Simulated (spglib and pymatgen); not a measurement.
```cif
data_B18Br3K9O30
_chemical_formula_sum 'K9 B18 Br3 O30'
_space_group_name_H-M_alt 'R3m :H'
_space_group_IT_number 160
_space_group_name_Hall 'R 3 -2"'
_cell_length_a 10.21589
_cell_length_b 10.21589
_cell_length_c 9.05908
_cell_angle_alpha 90.000
_cell_angle_beta 90.000
_cell_angle_gamma 120.000
loop_
_atom_site_label
_atom_site_type_symbol
_atom_site_symmetry_multiplicity
_atom_site_Wyckoff_symbol
_atom_site_fract_x
_atom_site_fract_y
_atom_site_fract_z
_atom_site_occupancy
K1 K 9 b 0.36125 0.18062 0.11058 1
B1 B 9 b 0.17490 0.08745 0.44627 1
B2 B 9 b 0.14904 0.29807 0.32928 1
Br1 Br 3 a 0.00000 0.00000 0.99465 1
O1 O 9 b 0.22031 0.44063 0.26645 1
O2 O 3 a 0.00000 0.00000 0.44322 1
O3 O 18 c 0.10131 0.43378 0.03380 1
```

**Question.** Which lines does a powder of this crystal give with Cu Kα radiation (λ = 1.54184 Å)?

**Answer.** Simulated powder pattern, Cu Kα, λ = 1.54184 Å (kinematic, ideal powder, no thermal factors, no anomalous dispersion; the 30 strongest lines at most, above 1 %, up to 2θ = 90°):

```tsv
2θ (°)	d (Å)	I/Imax (%)	hkl
17.36	5.108	5.2	(1 1 -2 0)
22.05	4.032	13	(0 1 -1 2)
28.20	3.165	100	(2 0 -2 2)
28.45	3.137	63	(2 1 -3 1)
29.58	3.020	17	(0003)
33.30	2.690	17	(1 2 -3 2)
34.50	2.599	8.8	(1 1 -2 3)
35.14	2.554	31	(2 2 -4 0)
37.99	2.368	14	(1 3 -4 1)
41.87	2.158	6.7	(3 1 -4 2)
42.05	2.149	12	(4 0 -4 1)
42.86	2.110	12	(0 3 -3 3)+(3 0 -3 3)
44.97	2.016	23	(0 2 -2 4)
45.65	1.988	21	(0 4 -4 2)
45.81	1.981	8.9	(3 2 -5 1)
47.07	1.931	9.9	(4 1 -5 0)
48.55	1.875	6.3	(2 1 -3 4)
51.48	1.775	5.2	(0 1 -1 5)
52.71	1.737	4.1	(0 5 -5 1)
54.75	1.677	5.3	(2 0 -2 5)
56.58	1.627	14	(4 1 -5 3)+(1 4 -5 3)
58.88	1.569	13	(4 2 -6 2)
59.02	1.565	5.2	(5 1 -6 1)
61.33	1.512	5.1	(3 2 -5 4)
61.88	1.499	4.0	(1 5 -6 2)
63.86	1.458	4.7	(3 1 -4 5)
67.65	1.385	4.3	(3 4 -7 2)
69.94	1.345	5.7	(2 4 -6 4)
74.27	1.277	5.9	(4 4 -8 0)
77.72	1.229	4.6	(4 2 -6 5)
```

Coordinates from mp-23612 of the Materials Project (computed, not measured). By spglib and pymatgen, symprec 0.01 Å.
